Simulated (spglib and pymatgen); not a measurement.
# ZrGeRh: one structure

```cif
data_Ge4Rh4Zr4
_chemical_formula_sum 'Zr4 Ge4 Rh4'
_space_group_name_H-M_alt 'Pnma'
_space_group_IT_number 62
_space_group_name_Hall '-P 2ac 2n'
_cell_length_a 6.63286
_cell_length_b 3.99724
_cell_length_c 7.57274
_cell_angle_alpha 90.000
_cell_angle_beta 90.000
_cell_angle_gamma 90.000
loop_
_space_group_symop_operation_xyz
  'x, y, z'
  '-x, -y, -z'
  '-x+1/2, -y, z+1/2'
  'x+1/2, y, -z+1/2'
  'x+1/2, -y+1/2, -z+1/2'
  '-x+1/2, y+1/2, z+1/2'
  '-x, y+1/2, -z'
  'x, -y+1/2, z'
loop_
_atom_site_label
_atom_site_type_symbol
_atom_site_symmetry_multiplicity
_atom_site_Wyckoff_symbol
_atom_site_fract_x
_atom_site_fract_y
_atom_site_fract_z
_atom_site_occupancy
Zr1 Zr 4 c 0.02108 0.25000 0.19195 1
Ge1 Ge 4 c 0.23358 0.75000 0.38570 1
Rh1 Rh 4 c 0.14483 0.25000 0.56701 1
```

**Question.** List the strongest reflections for Cu Kα radiation (λ = 1.54184 Å).

**Answer.** Simulated powder pattern, Cu Kα, λ = 1.54184 Å (kinematic, ideal powder, no thermal factors, no anomalous dispersion; the 30 strongest lines at most, above 1 %, up to 2θ = 90°):

| 2θ (°) | I/Imax (%) | hkl |
|---|---|---|
| 17.78 | 17 | (101) |
| 35.16 | 36 | (210) |
| 35.35 | 78 | (112) |
| 36.00 | 24 | (202) |
| 37.17 | 100 | (211) |
| 38.15 | 21 | (103) |
| 42.35 | 72 | (013) |
| 42.60 | 31 | (301) |
| 42.72 | 7.7 | (212) |
| 44.60 | 18 | (113) |
| 45.14 | 13 | (203) |
| 45.38 | 52 | (020) |
| 47.63 | 19 | (302) |
| 48.57 | 14 | (311) |
| 59.24 | 11 | (222) |
| 60.73 | 11 | (123) |
| 61.00 | 7.0 | (402) |
| 62.95 | 8.4 | (105) |
| 63.99 | 18 | (321) |
| 65.93 | 7.9 | (223) |
| 67.89 | 13 | (322) |
| 69.46 | 26 | (314) |
| 76.74 | 15 | (511) |
| 77.26 | 7.6 | (132) |
| 78.37 | 11 | (231) |
| 79.21 | 6.5 | (422) |
| 80.55 | 7.3 | (315) |
| 80.95 | 8.3 | (125) |
| 81.23 | 5.5 | (116) |
| 81.73 | 10 | (033) |

Coordinates from mp-1101959 of the Materials Project (computed, not measured). Analysis: spglib and pymatgen, 0.01 Å.
